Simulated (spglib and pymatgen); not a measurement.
```yaml
crystal:
  lattice:
    - [4.45956, 0.00000, 0.00000]
    - [0.00000, 4.45956, 0.00000]
    - [0.00000, 0.00000, 9.92668]
  atoms:
    - { symbol: Nd, position: [0.00000, 0.50000, 0.76176] }
    - { symbol: Nd, position: [0.50000, 0.00000, 0.23824] }
    - { symbol: Ni, position: [0.00000, 0.50000, 0.37752] }
    - { symbol: Ni, position: [0.50000, 0.00000, 0.62248] }
    - { symbol: Ni, position: [0.50000, 0.50000, 0.00000] }
    - { symbol: Ni, position: [0.00000, 0.00000, 0.00000] }
    - { symbol: Sb, position: [0.00000, 0.50000, 0.12579] }
    - { symbol: Sb, position: [0.50000, 0.00000, 0.87421] }
    - { symbol: Sb, position: [0.50000, 0.50000, 0.50000] }
    - { symbol: Sb, position: [0.00000, 0.00000, 0.50000] }
```

Problem. Compute the reciprocal basis b1, b2, b3 (a_i·b_j = 2π δ_ij).

Solution. rows in 1/Å:
```
1.4089  0.0000  0.0000
0.0000  1.4089  0.0000
0.0000  0.0000  0.6330
```

Zone volume 1.256 Å⁻³.

Problem. How many irreducible k-points remain of a Γ-centred 10×10×6 mesh, with time reversal?

Solution. 84 of 600.

Structure: Materials Project mp-976380, relaxed with DFT. By spglib and pymatgen, symprec 0.01 Å.
